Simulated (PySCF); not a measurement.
Method: TPSSh-D3(BJ)/def2-TZVP // BP86-D3(BJ)/def2-SVP (PySCF). Isolated molecules, 0 K electronic values unless said otherwise. 

Reference species: [Mo(F)2(CH3)4] (neutral, multiplicity 1).

```
Item                                   Result
-------------------------------------  ------
charge on the central atom (Mulliken)  1.11 e
dipole moment                          1.97 D
```

Changed species: [Mo(F)(CH3)5] (5 of 6 F replaced by CH3; the reference has 4 of 6 F replaced by CH3).

Q: What does the change do to the charge on the central atom (Mulliken) and dipole moment?

A: the charge on the central atom (Mulliken) drops by 0.15 e, to 0.96 e; the dipole moment drops by 0.65 D, to 1.32 D.
